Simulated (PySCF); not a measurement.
Gas-phase reaction: 3 SiCl4 + Si + 4 F = 4 SiCl3F

Method: PySCF energies plus ideal-gas RRHO corrections (1 bar). † marks an energy on the PBE0/def2-TZVP geometry and frequencies; other levels use their own. CCSD(T) freezes the core. 6-31G* has spherical d functions here. Open shells (unrestricted): Si (multiplicity 3, electronic degeneracy 9), F (multiplicity 2, electronic degeneracy 6); the rest are closed-shell singlets. Spin-orbit splitting is ignored; it lowers the true energy and changes the entropy of Si, F. CCSD(T) isn't extrapolated to the basis-set limit; its ΔH°(298 K) is -2122.6 kJ in def2-SVP and -2297.4 kJ in def2-TZVPP. The harmonic model lacks anharmonicity and excited electronic states, which grow with temperature; levels with a mode under 35 cm⁻¹ are left out.

```tsv
level	ΔE electronic, kJ	ΔH°(298 K), kJ	ΔS°(298 K), J/K	ΔG°(2000 K), kJ
CCSD(T)/def2-TZVPP†	-2315	-2297	-480	-1313
HF/6-31G*	-1730	-1710	-483	-718
HF/def2-TZVP†	-1785	-1768	-480	-784
PBE/def2-TZVP†	-2385	-2368	-480	-1384
PBE0/def2-QZVP†	-2322	-2305	-480	-1321
```
ΔH° is lowest at PBE/def2-TZVP† and highest at HF/6-31G*. No reference value is set beside these.
